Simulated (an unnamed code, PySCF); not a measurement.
Molecule: AlCl2 (charge +1, singlet). 
Coordinates optimised at B3LYP-D3(BJ)/def2-TZVP (unnamed code):
```xyz
3

Al     0.0000     0.0000     0.0000
Cl     0.0000     0.0000    -2.0033
Cl     0.0000     0.0000     2.0033
```
Charge +1, spin multiplicity 1.

Total electronic energies in hartree. Correlated levels leave the core frozen unless marked. Spin-orbit coupling is left out. No relativistic terms. CBS marks a two-point X^-3 extrapolation of the correlation energy; Hartree-Fock from the larger set.

```csv
level,program,energy (Eh)
HF/cc-pV(D+d)Z,unnamed code,-1160.76973
PBE-D4/def2-TZVPD,unnamed code + dftd4,-1162.16921
M06-L-D4/def2-TZVPD,PySCF + dftd4,-1162.66154
M06-L/def2-TZVPD,PySCF,-1162.66137
TPSSh-D4/def2-TZVPD,PySCF + dftd4,-1162.72226
CAM-B3LYP/def2-TZVPD,unnamed code,-1162.70684
SCS-MP2/cc-pwCVTZ,unnamed code,-1161.23700
CCSD(T)/6-31G*,unnamed code,-1161.03489
"CCSD(T)/CBS(cc-pV(T+d)Z,cc-pV(Q+d)Z)",unnamed code,-1161.3715
```

Totals of different functionals don't rank their quality; only differences between species are comparable.
